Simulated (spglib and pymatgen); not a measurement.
Space group I4/mmm (No. 139); a = 4.294 Å, b = 4.294 Å, c = 10.091 Å, α = 90.00°, β = 90.00°, γ = 90.00°

```csv
atom,site,symmetry,x,y,z
Sm,2a,4/mmm,0.0000,0.0000,0.0000
Ge,4e,4mm,0.0000,0.0000,0.3785
Pd,4d,-4m2,0.0000,0.5000,0.2500
```

Q: Expand the sites to the full conventional cell.

A: 10 atoms, in fractional coordinates:

| atom | x | y | z |
|---|---|---|---|
| Sm | 0.0000 | 0.0000 | 0.0000 |
| Sm | 0.5000 | 0.5000 | 0.5000 |
| Ge | 0.0000 | 0.0000 | 0.3785 |
| Ge | 0.0000 | 0.0000 | 0.6215 |
| Ge | 0.5000 | 0.5000 | 0.1215 |
| Ge | 0.5000 | 0.5000 | 0.8785 |
| Pd | 0.0000 | 0.5000 | 0.2500 |
| Pd | 0.0000 | 0.5000 | 0.7500 |
| Pd | 0.5000 | 0.0000 | 0.2500 |
| Pd | 0.5000 | 0.0000 | 0.7500 |

The structure is the DFT-relaxed one (GGA, GGA+U or r2SCAN) of Materials Project entry mp-31491. By spglib and pymatgen, symprec 0.01 Å.
